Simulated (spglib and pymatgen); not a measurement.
```cif
data_Cu24Fe4Ge4S32
_chemical_formula_sum 'Fe4 Cu24 Ge4 S32'
_space_group_name_H-M_alt 'F-43m'
_space_group_IT_number 216
_space_group_name_Hall 'F -4 2 3'
_cell_length_a 10.48315
_cell_length_b 10.48315
_cell_length_c 10.48315
_cell_angle_alpha 90.000
_cell_angle_beta 90.000
_cell_angle_gamma 90.000
loop_
_atom_site_label
_atom_site_type_symbol
_atom_site_symmetry_multiplicity
_atom_site_Wyckoff_symbol
_atom_site_fract_x
_atom_site_fract_y
_atom_site_fract_z
_atom_site_occupancy
Fe1 Fe 4 a 0.00000 0.00000 0.00000 1
Cu1 Cu 24 g 0.00489 0.25000 0.25000 1
Ge1 Ge 4 b 0.50000 0.50000 0.50000 1
S1 S 16 e 0.12135 0.12135 0.12135 1
S2 S 16 e 0.62484 0.62484 0.62484 1
```

### Question
Which lines does a powder of this crystal give with Fe Kα radiation (λ = 1.93735 Å)?

### Answer
Simulated powder pattern, Fe Kα, λ = 1.93735 Å (kinematic, ideal powder, no thermal factors, no anomalous dispersion; the 30 strongest lines at most, above 1 %, up to 2θ = 90°):

| 2θ (°) | d (Å) | I/Imax (%) | hkl |
|---|---|---|---|
| 37.34 | 3.026 | 100 | (222) |
| 43.38 | 2.621 | 11 | (400) |
| 63.03 | 1.853 | 56 | (440) |
| 75.60 | 1.580 | 38 | (622) |
| 79.61 | 1.513 | 2.6 | (444) |

The structure is the DFT-relaxed one (GGA, GGA+U or r2SCAN) of Materials Project entry mp-1225017. Analysis: spglib and pymatgen, 0.01 Å.
